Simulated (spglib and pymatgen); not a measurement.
**TbGa$_{3}$Ru in Pm-3m**

```cif
data_Ga9Ru3Tb3
_chemical_formula_sum 'Tb3 Ga9 Ru3'
_space_group_name_H-M_alt 'Pm-3m'
_space_group_IT_number 221
_space_group_name_Hall '-P 4 2 3'
_cell_length_a 6.39180
_cell_length_b 6.39180
_cell_length_c 6.39180
_cell_angle_alpha 90.000
_cell_angle_beta 90.000
_cell_angle_gamma 90.000
loop_
_atom_site_label
_atom_site_type_symbol
_atom_site_symmetry_multiplicity
_atom_site_Wyckoff_symbol
_atom_site_fract_x
_atom_site_fract_y
_atom_site_fract_z
_atom_site_occupancy
Tb1 Tb 3 c 0.00000 0.50000 0.50000 1
Ga1 Ga 1 b 0.50000 0.50000 0.50000 1
Ga2 Ga 8 g 0.20850 0.20850 0.20850 1
Ru1 Ru 3 d 0.00000 0.00000 0.50000 1
```

Do the factor-group analysis of the Γ-point phonons.

Point group m-3m, 15 atoms in the primitive cell, 45 modes. Γ = A1g + Eg + T1g + 2T2g + A2u + Eu + 7T1u + 3T2u. Acoustic: T1u. IR active: 6T1u. Raman active: A1g + Eg + 2T2g. Silent: T1g + A2u + Eu + 3T2u. (Labels as in phonopy's character tables, standard setting.)

Which tensor components does the point group allow?


| Item | Result |
|---|---|
| Point group | m-3m |
| Centre of inversion | yes |
| Chiral (Sohncke) group | no |
| Spontaneous polarisation | forbidden |
| Dielectric tensor | 1 independent; non-zero ε11, ε22, ε33 |
| Piezoelectric tensor | all zero |
| Elastic tensor | 3 independent; non-zero C11, C12, C13, C22, C23, C33, C44, C55, C66 |

(Cartesian frame: a along x, b in the xy plane; Voigt indices.)

The structure is the DFT-relaxed one (GGA, GGA+U or r2SCAN) of Materials Project entry mp-1104461. By spglib and pymatgen, symprec 0.01 Å.
